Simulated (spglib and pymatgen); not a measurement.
Space group P6₃ (No. 173); a = 9.8190 Å, b = 9.8190 Å, c = 6.2132 Å, α = 90.00°, β = 90.00°, γ = 120.00°

| atom | site | symmetry | x | y | z |
|---|---|---|---|---|---|
| Tb | 6c | 1 | 0.3592 | 0.1491 | 0.2727 |
| Cu | 2a | 3.. | 0.0000 | 0.0000 | 0.1738 |
| Sn | 2b | 3.. | 0.3333 | 0.6667 | 0.3385 |
| S | 6c | 1 | 0.5634 | 0.0825 | 0.0195 |
| S | 6c | 1 | 0.1479 | 0.2612 | 0.1999 |
| S | 2b | 3.. | 0.6667 | 0.3333 | 0.4528 |

Question: List all atoms of the conventional cell.

Answer: 24 atoms, in fractional coordinates:

```tsv
atom	x	y	z
Tb	0.1491	0.7899	0.7727
Tb	0.2101	0.3592	0.7727
Tb	0.3592	0.1491	0.2727
Tb	0.6408	0.8509	0.7727
Tb	0.7899	0.6408	0.2727
Tb	0.8509	0.2101	0.2727
Cu	0.0000	0.0000	0.1738
Cu	0.0000	0.0000	0.6738
Sn	0.3333	0.6667	0.3385
Sn	0.6667	0.3333	0.8385
S	0.0825	0.5191	0.5195
S	0.4366	0.9175	0.5195
S	0.4809	0.5634	0.5195
S	0.5191	0.4366	0.0195
S	0.5634	0.0825	0.0195
S	0.9175	0.4809	0.0195
S	0.1133	0.8521	0.1999
S	0.1479	0.2612	0.1999
S	0.2612	0.1133	0.6999
S	0.7388	0.8867	0.1999
S	0.8521	0.7388	0.6999
S	0.8867	0.1479	0.6999
S	0.3333	0.6667	0.9528
S	0.6667	0.3333	0.4528
```

The structure is the DFT-relaxed one (GGA, GGA+U or r2SCAN) of Materials Project entry mp-554781. Analysis: spglib and pymatgen, 0.01 Å.
